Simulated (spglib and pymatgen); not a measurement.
Film: BaSn5, P6/mmm (No. 191), a = b = 5.3874 Å, c = 7.3131 Å, α = β = 90.00°, γ = 120.00°.

Substrate: MgO, Fm-3m (No. 225), a = b = c = 4.1940 Å, α = β = γ = 90.00°; face (111).

Question: How well do low-index faces of BaSn5 match MgO (111)? Give a small common cell within about 3 % in length and 1 % in angle.

Answer: One answer among several that fit: lattice matching after Zur and McGill, cells up to 250 Å², about 3 % in length and 1 % in angle, strain as put on the film; geometry alone, chemistry at the interface ignored.

| film face | film meshes | substrate meshes | area (Å²) | side 1 (Å) | side 2 (Å) | angle (°) | strain 1 (%) | strain 2 (%) |
|---|---|---|---|---|---|---|---|---|
| (001) | 4 | 13 | 99.0 | 10.69 | 10.69 | 60.0 | -0.8 | -0.8 |
| (100) | 6 | 32 | 243.7 | 15.69 | 16.51 | 70.2 | +0.7 | +2.2 |
| (110) | none | – | – | – | – | – | – | – |
| (101) | 4 | 24 | 182.8 | 8.90 | 20.76 | 81.8 | -2.1 | +0.0 |

MgO: Coordinates from mp-1265 of the Materials Project (computed, not measured).

Structure: Materials Project mp-571353, relaxed with DFT. By spglib and pymatgen, symprec 0.01 Å.
